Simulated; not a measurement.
# Lattice dynamics of CsIF2 (built on the sites of a database entry of CsICl2)

How does CsIF2 (built on the sites of a database entry of CsICl2) vibrate, and is this structure a minimum?

Program: an electronic-structure code. Level of theory: DFT PBEsol, scalar-relativistic, plane waves, PseudoDojo norm-conserving pseudopotentials. Results are calculated unless marked as measured.

Report form: the programs' logs are mostly left out.

The structure was built from a prototype and need not be the compound's stable phase.

## Step 1: Set-up

Symmetry: R-3m, No. 166, trigonal system. The conventional cell has a = 6.168 Å, b = 6.168 Å, c = 11.907 Å, α = 90.00°, β = 90.00°, γ = 120.00°. Nearest to Cs lie 8 F at 3.47 to 3.60 Å and 6 I at 4.08 Å. Nearest to I lie 2 F at 2.48 Å and 6 Cs at 4.08 Å. Nearest to F lie 1 I at 2.48 Å and 4 Cs at 3.47 to 3.60 Å. Farther neighbours and most contacts between anions are not listed.

## Step 2: Rough relaxation

The start is far from rest, so a relaxation with loose tolerances brings it close first.

The input, input.yaml:

```yaml
crystal:
  lattice:
    - [3.08392, 1.7805, 3.96885]
    - [-3.08392, 1.7805, 3.96885]
    - [0.0, -3.561, 3.96885]
  atoms:
    - { symbol: Cs, position: [0.0, 0.0, 0.0] }
    - { symbol: I, position: [0.5, 0.5, 0.5] }
    - { symbol: F, position: [0.2913, 0.2913, 0.2913] }
    - { symbol: F, position: [0.7087, 0.7087, 0.7087] }
kpoints:
  mp_grid: { grid: [6, 6, 6] }
hamiltonian:
  xc: pbesol
  pseudopotentials: { kind: nc, accuracy: standard }
scf:
  occupations: { method: gaussian, width: 0.1 }
output:
  forces: true
  stress: true
  eigenvalues: true
relax:
  adjacent_minimum: "off"
  f_tol: 0.05
  max_steps: 80
  cell: { stress_tol: 0.5 }
```

Launch:

```sh
$ dft run input.yaml --threads 8 --pin off --max-ram 14336MiB --backend cpu --events-out ev --progress --plain --runs-dir out
```

The job ended after 28 s (8 threads of Arm Neoverse V2, shared host; peak memory 1.2 GiB).

Relaxation path:

```csv
step,energy less that of the first step (eV),largest force component (eV/Å),pressure (GPa),volume (Å³)
1,0.0000,1.9812,-5.67,130.76
2,-1.0524,1.0152,-3.41,123.91
3,-0.9466,2.4822,3.51,113.36
4,-1.2125,0.3465,-1.93,117.65
5,-1.2691,0.1866,-0.49,110.89
6,-1.2966,0.1845,0.60,102.09
7,-1.3020,0.0434,0.15,103.26
8,-1.3067,0.0554,0.02,104.01
9,-1.3076,0.0299,-0.05,105.30
10*,-1.3066,0.0290,-0.05,105.30
```

Relaxation steps marked * repeat the geometry before them on a plane-wave basis chosen anew for their cell, so energy and pressure can jump there. Relaxation step 3 was tried and not accepted.

Forces are held to the 12 operations that the run works with; a distortion that breaks them can't arise in this run.

| cell as run | before | after | change |
| --- | --- | --- | --- |
| a (Å) | 5.332 | 4.839 | -9.2 % |
| b (Å) | 5.332 | 4.839 | -9.2 % |
| c (Å) | 5.332 | 4.839 | -9.2 % |
| α (°) | 70.67 | 76.58 | +8.4 % |
| β (°) | 70.67 | 76.58 | +8.4 % |
| γ (°) | 70.67 | 76.58 | +8.4 % |
| volume (Å³/atom) | 32.69 | 26.33 | -19.5 % |

The atoms that moved most (Å, as changes of fractional coordinates times the final cell):

```csv
atom,dx,dy,dz,length
F3,0.000,0.000,0.029,0.029
F4,0.000,0.000,-0.029,0.029
```

Numbers from this step:

* pressure: -0.05081 GPa
* gap on the k-mesh: 2.482 eV
* volume per atom: 26.33 Å³
* direct gap on mesh: 2.700 eV

In this step the volume went from 32.69 to 26.33 Å³/atom.

## Step 3: Relaxation

The cell and atoms are relaxed, since residual forces and stress would shift the frequencies.

input.yaml, the sections that differ from step 2:

```yaml
crystal:
  lattice:
    - [2.9985693006, 1.7312247929, 3.3808540071]
    - [-2.9985693006, 1.7312247929, 3.3808540071]
    - [0.0, -3.4624495858, 3.3808540071]
  atoms:
    - { symbol: Cs, position: [0.0, 0.0, 0.0] }
    - { symbol: I, position: [0.5, 0.5, 0.5] }
    - { symbol: F, position: [0.2941831647, 0.2941831647, 0.2941831647] }
    - { symbol: F, position: [0.7058168353, 0.7058168353, 0.7058168353] }
scf:
  occupations: { method: gaussian, width: 0.02 }
relax:
  adjacent_minimum: "off"
  f_tol: 0.005
  max_steps: 80
  cell: { stress_tol: 0.05 }
# kpoints, hamiltonian, output: as in step 2
```

Run time: 7.5 s. Hardware: 8 threads; peak memory 1 GiB.

Little changed from the start: no atom moved by 0.005 Å and no cell edge by 0.1 %.

This step gave:

```
pressure           : -0.005993 GPa
gap on the k-mesh  : 2.492 eV
volume per atom    : 26.34 Å³
direct gap on mesh : 2.710 eV
```

In this step the volume went from 26.33 to 26.34 Å³/atom.

## Step 4: Relaxing to small forces for the phonons

Phonons need a cell at rest on their own settings, so the relaxation is repeated with tight tolerances on forces and stress, using the mesh and the filling of the phonon run that follows.

input.yaml, the sections that differ from step 3:

```yaml
crystal:
  lattice:
    - [2.9993210519, 1.7316588167, 3.3804436988]
    - [-2.9993210519, 1.7316588167, 3.3804436988]
    - [0.0, -3.4633176334, 3.3804436988]
  atoms:
    - { symbol: Cs, position: [0.0, 0.0, 0.0] }
    - { symbol: I, position: [0.5, 0.5, 0.5] }
    - { symbol: F, position: [0.2943518492, 0.2943518492, 0.2943518492] }
    - { symbol: F, position: [0.7056481508, 0.7056481508, 0.7056481508] }
scf:
  occupations: { method: fixed }
relax:
  adjacent_minimum: "off"
  f_tol: 0.001
  max_steps: 60
  cell: { stress_tol: 0.01 }
# kpoints, hamiltonian, output: as in step 3
```

Run time: 7.6 s. Hardware: 8 threads; peak memory 1 GiB.

Little changed from the start: no atom moved by 0.005 Å and no cell edge by 0.1 %.

This step gave:

```
pressure           : -2.33e-4 GPa
gap on the k-mesh  : 2.494 eV
direct gap on mesh : 2.711 eV
```

The largest force component left is 0.24 meV/Å and the pressure is 0.000 GPa, within the tolerances set. The cell now holds 26.34 Å³/atom.

## Step 5: Linear response at the zone centre

The zone centre comes first: it holds the modes that light can see, as far as symmetry allows. The response to a homogeneous field gives the Born charges and the dielectric tensor, and its change with displacement the Raman tensors.

input.yaml, the sections that differ from step 4:

```yaml
crystal:
  lattice:
    - [2.999583279, 1.7318102136, 3.3801472059]
    - [-2.999583279, 1.7318102136, 3.3801472059]
    - [0.0, -3.4636204271, 3.3801472059]
  atoms:
    - { symbol: Cs, position: [0.0, 0.0, 0.0] }
    - { symbol: I, position: [0.5, 0.5, 0.5] }
    - { symbol: F, position: [0.2943576656, 0.2943576656, 0.2943576656] }
    - { symbol: F, position: [0.7056423344, 0.7056423344, 0.7056423344] }
output:
  eigenvalues: true
phonons:
  method: dfpt
  dielectric: true
  rigid_motions: translations
  raman: true
# kpoints, hamiltonian, scf: as in step 4
# relax: removed
```

The job ended after 4.7 min (8 threads; peak memory 3.6 GiB; 36 min of CPU time).

Numbers from this step:

```
sum-rule residual before enforcement                    : 4.42e-4 eV/Å²
miss of the charge sum rule                             : 1.93e-5 e
point group                                             : -3m
highest optical mode at the zone centre (no LO-TO term) : 434.5 cm⁻¹
lowest optical zone-centre mode                         : 24.16 cm⁻¹
mean high-frequency dielectric constant                 : 2.880
largest Born charge (third of the trace)                : 1.408 e
mean static dielectric constant                         : 9.123
top of the zone-centre spectrum with the field          : 487.9 cm⁻¹
```

Without the LO-TO term. Patterns of degenerate modes are one choice out of their space. The modes at Γ (shares of kinetic energy by element, %):

| mode | frequency (cm⁻¹) | symmetry | Cs % | I % | F % |
| --- | --- | --- | --- | --- | --- |
| 1 | 0.0 | acoustic | 45 | 43 | 13 |
| 2 | 0.0 | acoustic | 45 | 43 | 13 |
| 3 | 0.0 | acoustic | 45 | 43 | 13 |
| 4 | 24.2 | Eg | 0 | 0 | 100 |
| 5 | 24.2 | Eg | 0 | 0 | 100 |
| 6 | 48.2 | Eu | 55 | 28 | 17 |
| 7 | 48.2 | Eu | 55 | 28 | 17 |
| 8 | 69.9 | A2u | 55 | 34 | 11 |
| 9 | 179.9 | Eu | 1 | 29 | 70 |
| 10 | 179.9 | Eu | 1 | 29 | 70 |
| 11 | 376.6 | A2u | 0 | 24 | 76 |
| 12 | 434.5 | A1g | 0 | 0 | 100 |

Displacements in mode 4 (24.2 cm⁻¹), the largest set to 1:
```
Cs1  0.00  0.00  0.00
I2   0.00  0.00  0.00
F3  -0.13 -1.00  0.00
F4   0.13  1.00  0.00
```

Displacements in mode 12 (434.5 cm⁻¹), the largest set to 1:
```
Cs1  0.00  0.00  0.00
I2   0.00  0.00  0.00
F3   0.00  0.00  1.00
F4   0.00  0.00 -1.00
```

Optical modes at the zone centre, without and with the macroscopic field of the longitudinal modes; each column is sorted by frequency, so a row need not hold one and the same mode. Modes with and without the field, by row:

| rank among optical modes | no field (cm⁻¹) | q along (1, 0, 0) (cm⁻¹) | q along (0, 0, 1) (cm⁻¹) |
| --- | --- | --- | --- |
| 1 | 24.2 | 24.2 | 24.2 |
| 2 | 24.2 | 24.2 | 24.2 |
| 3 | 48.2 | 48.2 | 48.2 |
| 4 | 48.2 | 69.9 | 48.2 |
| 5 | 69.9 | 81.5 | 89.3 |
| 6 | 179.9 | 179.9 | 179.9 |
| 7 | 179.9 | 196.8 | 179.9 |
| 8 | 376.6 | 376.6 | 434.5 |
| 9 | 434.5 | 434.5 | 487.9 |

Born charge (rows field, columns displacement) (e), principal values of the symmetric part by kind of site:

```
atom  atoms with these values    low  middle   high   mean
 Cs1                        1   1.33    1.33   1.57   1.41
  I2                        1   0.03    0.03   3.16   1.07
  F3                        2  -2.36   -0.68  -0.68  -1.24
```

In full for I2:

```
0.03 0.00 0.00
0.00 0.03 0.00
0.00 0.00 3.16
```

High-frequency dielectric tensor:

```
2.71 0.00 0.00
0.00 2.71 0.00
0.00 0.00 3.22
```

Static dielectric tensor (ions relaxed, fixed cell):

```
9.29 0.00 0.00
0.00 9.29 0.00
0.00 0.00 8.79
```

Transverse modes. Infrared lines, with heights relative to the strongest:

| position (cm⁻¹) | label | relative intensity |
| --- | --- | --- |
| 24 | Eg | 0.0 |
| 48 | Eu | 9.4 |
| 70 | A2u | 5.6 |
| 180 | Eu | 10 |
| 377 | A2u | 100 |
| 434 | A1g | 0.0 |

Activity x (w_L - w)^4 (n + 1)/w, 532 nm, 300 K; modes without the macroscopic field alone. Lines of the Raman spectrum (strongest = 100):

```csv
position (cm⁻¹),label,relative intensity
24,Eg,100
48,Eu,0.0
70,A2u,0.0
180,Eu,0.0
377,A2u,0.0
434,A1g,15
```

Before it was imposed, the acoustic sum rule was missed by 4.4e-4 eV/Å² and the charge sum rule by 1.9e-5 e. Small misses are needed for a sound result but don't prove that mesh and cutoff are converged. The lowest optical mode is real, 24.2 cm⁻¹.

## Step 6: The dispersion

Stability and thermal properties need the whole zone. Linear response on a 3×3×3 q mesh gives force constants as far as a supercell of that size would, and the tensors from the zone-centre run are typed in so that the long-range dipole term is interpolated apart.

input.yaml, the sections that differ from step 5:

```yaml
phonons:
  method: dfpt
  qmesh: [3, 3, 3]
  temperatures: { t_max: 1000, t_step: 50 }
  qpath:
    path:
      - [[0.0, 0.0, 0.0], [0.5, 0.5, 0.5], [0.65833331, 0.34166669, 0.5]]
      - [[0.5, -0.34166669, 0.34166669], [0.5, 0.0, 0.0], [0.0, 0.0, 0.0], [0.42083334, -0.42083334, 0.0]]
      - [[0.57916666, 0.0, 0.42083334], [0.5, 0.0, 0.5], [0.0, 0.0, 0.0]]
    npoints: 10
  non_analytic_term:
    high_frequency_dielectric_tensor: [[2.7119, 0.0, 0.0], [0.0, 2.7119, 0.0], [0.0, 0.0, 3.2156]]
    born_effective_charges:
      - { species: Cs, tensor: [[1.3289, 0.0, 0.0], [0.0, 1.3289, 0.0], [0.0, 0.0, 1.566]] }
      - { species: I, tensor: [[0.0318, 0.0, 0.0], [0.0, 0.0318, 0.0], [0.0, 0.0, 3.1559]] }
      - { species: F, tensor: [[-0.6804, 0.0, 0.0], [0.0, -0.6804, 0.0], [0.0, 0.0, -2.361]] }
      - { species: F, tensor: [[-0.6804, 0.0, 0.0], [0.0, -0.6804, 0.0], [0.0, 0.0, -2.361]] }
    source: "zone-centre run at this cell"
# crystal, kpoints, hamiltonian, scf, output: as in step 5
```

Elapsed: 9 min, on 8 threads; peak memory 3.9 GiB; 71 min of CPU time.

This step gave:

```
sum-rule residual before enforcement                    : 1.36e-4 eV/Å²
lowest frequency on the path                            : -33.95 cm⁻¹
highest frequency on the path or at a solved wavevector : 487.9 cm⁻¹
lowest mode on the q mesh (acoustic modes at Γ apart)   : -28.98 cm⁻¹
```

Frequencies (cm⁻¹) solved at each irreducible wavevector; negative means imaginary. Frequencies by wavevector, by row:

```
q in reciprocal lattice units  star  mode 1  mode 2  mode 3  mode 4  mode 10  mode 11  mode 12
                        0 0 0     1       0       0       0    24.2    179.9    376.6    434.5
                   0 0 0.3333     6     -29    13.5    28.8    35.1    188.3    402.8      437
              0 0.3333 0.3333     6    20.9      22    37.1    43.5    186.5    406.5    446.7
             0 0.3333 -0.3333     6     -16    18.1    35.3      46    190.8    390.2    442.6
         0.3333 0.3333 0.3333     2    22.6    22.6    46.9    46.9    185.7    405.6    456.1
        0.3333 0.3333 -0.3333     6   -11.5      32      39    53.2    188.2    397.3    445.5
```

Interpolated from a 3×3×3 q mesh, with the LO-TO term (at Γ the limit along the path; where Γ stands inside the path, tables give the limit on arrival). Phonon branches along the path, in cm⁻¹:

| point | branch 1 | branch 2 | branch 3 | branch 4 | branch 9 | branch 10 | branch 11 | branch 12 |
| --- | --- | --- | --- | --- | --- | --- | --- | --- |
| Γ | 0 | 0 | 0 | 24 | 180 | 180 | 434 | 488 |
| halfway | 20 | 20 | 36 | 36 | 185 | 185 | 413 | 467 |
| T | 23 | 23 | 48 | 58 | 186 | 186 | 402 | 451 |
| halfway | 21 | 22 | 50 | 55 | 186 | 186 | 401 | 450 |
| H2 | 17 | 22 | 49 | 49 | 186 | 186 | 398 | 448 |
| jump to H0 | 17 | 22 | 49 | 49 | 186 | 186 | 398 | 448 |
| halfway | 3 | 14 | 35 | 39 | 184 | 187 | 397 | 442 |
| L | -33 | 25 | 32 | 45 | 180 | 187 | 398 | 441 |
| halfway | -23 | -12 | 26 | 26 | 180 | 189 | 406 | 434 |
| Γ | 0 | 0 | 0 | 24 | 180 | 190 | 407 | 434 |
| halfway | -33 | -18 | 29 | 42 | 180 | 194 | 385 | 436 |
| S0 | 19 | 30 | 31 | 49 | 181 | 189 | 394 | 447 |
| jump to S2 | 19 | 30 | 31 | 49 | 181 | 189 | 394 | 447 |
| halfway | 22 | 29 | 33 | 49 | 181 | 188 | 395 | 448 |
| F | 22 | 29 | 34 | 49 | 181 | 188 | 396 | 448 |
| halfway | -10 | 11 | 33 | 44 | 184 | 184 | 417 | 445 |
| Γ | 0 | 0 | 0 | 24 | 180 | 185 | 434 | 443 |

The phonon density of states has structure finer than the step of the table below, so its rows give means over 20 cm⁻¹, whole bins alone (the curve runs from -32.5 to 488 cm⁻¹). Peaks (cm⁻¹: height): 62.5: 0.171, 182.5: 0.179, 397.5: 0.0799, 442.5: 0.0628.

Tetrahedra on a 15×15×15 mesh, mean over bins of 5 cm-1. Interpolated from a 3×3×3 q mesh. Table of phonon density of states by wavenumber; means over each step:

wavenumber (cm⁻¹), phonon density of states (1/cm⁻¹/cell) and a bar:
```
      -20      0.029 ######
        0      0.017 ###
       20      0.050 ##########
       40      0.117 ########################
       60      0.146 ##############################
       80      0.035 #######
      100      0.000 
      120      0.000 
      140      0.000 
      160      0.000 
      180      0.082 #################
      200      0.018 ####
      220      0.000 
      240      0.000 
      260      0.000 
      280      0.000 
      300      0.000 
      320      0.000 
      340      0.000 
      360      0.000 
      380      0.005 #
      400      0.039 ########
      420      0.006 #
      440      0.040 ########
      460      0.010 ##
```

The partial phonon density of states has structure finer than the step of the table below, so its rows give means over 20 cm⁻¹, whole bins alone (the curve runs from -43.6 to 511 cm⁻¹). Peaks (cm⁻¹: height): Cs -22.7: 0.0101, 47.1: 0.0581; F -26.1: 0.0202, 57.5: 0.0548, 186.5: 0.107, 399.1: 0.042, 444.4: 0.0547; I 57.5: 0.0654, 183.0: 0.0348, 399.1: 0.0119.

Phonopy on the run's constants, 13x13x13 mesh, Gaussian sigma 4.0 cm-1. Interpolated from a 3×3×3 q mesh. The partial phonon density of states by wavenumber; means over each step; values in 1/cm⁻¹/cell:

| wavenumber (cm⁻¹) | Cs | F | I |
| --- | --- | --- | --- |
| -20 | 0.00901 | 0.0173 | 0.00400 |
| 0 | 0.00458 | 0.00681 | 0.00184 |
| 20 | 0.0215 | 0.0203 | 0.0101 |
| 40 | 0.0443 | 0.0386 | 0.0336 |
| 60 | 0.0487 | 0.0434 | 0.0528 |
| 80 | 0.0194 | 0.00587 | 0.0112 |
| 100 | 1.2e-4 | 2.7e-5 | 6.4e-5 |
| 120 | 0 | 0 | 0 |
| 140 | 0 | 0 | 0 |
| 160 | 4.5e-7 | 1.6e-4 | 6.1e-5 |
| 180 | 3.4e-4 | 0.0592 | 0.0200 |
| 200 | 1.1e-4 | 0.0157 | 0.00459 |
| 220 | 0 | 4.5e-7 | 2.2e-7 |
| 240 | 0 | 0 | 0 |
| 260 | 0 | 0 | 0 |
| 280 | 0 | 0 | 0 |
| 300 | 0 | 0 | 0 |
| 320 | 0 | 0 | 0 |
| 340 | 0 | 0 | 0 |
| 360 | 0 | 5.5e-6 | 1.2e-6 |
| 380 | 5.5e-6 | 0.00500 | 0.00147 |
| 400 | 3.9e-5 | 0.0292 | 0.00817 |
| 420 | 2.4e-6 | 0.00592 | 9.1e-4 |
| 440 | 1.3e-5 | 0.0383 | 2.5e-4 |
| 460 | 1.0e-5 | 0.0101 | 2.5e-4 |
| 480 | 0 | 4.0e-4 | 5.1e-5 |
| 500 | 0 | 7.3e-6 | 8.0e-7 |

Symmetry leaves 6 wavevectors to solve. The lowest mode among them, the acoustic zeros apart, lies at q = (0, 0, 0.333) and is imaginary, 29.0i cm⁻¹, so the energy falls along it. Between them the interpolated path dips to 34i cm⁻¹.

## Step 7: Results

```
space group after relaxation (within 0.01 Å)            : R-3m
volume per atom                                         : 26.3 Å³
gap on the k-mesh                                       : 2.49 eV
highest optical mode at the zone centre (no LO-TO term) : 435 cm⁻¹
top of the zone-centre spectrum with the field          : 488 cm⁻¹
lowest optical zone-centre mode                         : 24.2 cm⁻¹
mean high-frequency dielectric constant                 : 2.88
mean static dielectric constant                         : 9.12
largest Born charge (third of the trace)                : 1.41 e
lowest mode on the q mesh (acoustic modes at Γ apart)   : -29.0 cm⁻¹
highest frequency on the path or at a solved wavevector : 488 cm⁻¹
imaginary modes on the 3×3×3 q mesh                     : yes
```

What this shows: Modes are clearly imaginary (beyond 10i cm⁻¹) at 3 of the 6 irreducible wavevectors, most at q = (0, 0, 0.333) (29.0i cm⁻¹), so this structure is not a minimum of the energy. Without the field, the optical modes at Γ span 24 to 435 cm⁻¹. The highest mode in this list at Γ, 434.5 cm⁻¹, is mostly motion of F (100 % of the kinetic energy). With the macroscopic field of the longitudinal modes the top of the zone-centre spectrum lies at 488 cm⁻¹, against 435 cm⁻¹ without it. Lattice motion raises the mean dielectric constant from 2.880 to 9.123. The strongest infrared line is at 377 cm⁻¹. Averaged over orientations, the strongest Raman line at 532 nm and 300 K is at 24 cm⁻¹. The program warns that the interpolation holds no quadrupole term, so branches close to Γ can be off in this crystal. Spin-orbit coupling is left out, which can matter for the heavy elements here. The starting cell was built on a prototype and not taken from a measurement, so the phase need not exist. These are harmonic frequencies at zero temperature: anharmonic shifts, linewidths and thermal expansion are left out.

[Logs are printed without paths, hosts, clocks, repeated set-up lines and the standing remarks that a program may print on its own settings, such as how far it seeks lower states.]

[Hosts, paths, dates, database ids (printed as entryN), source tags and the programs' standing remarks are cut or masked in the printed files.]
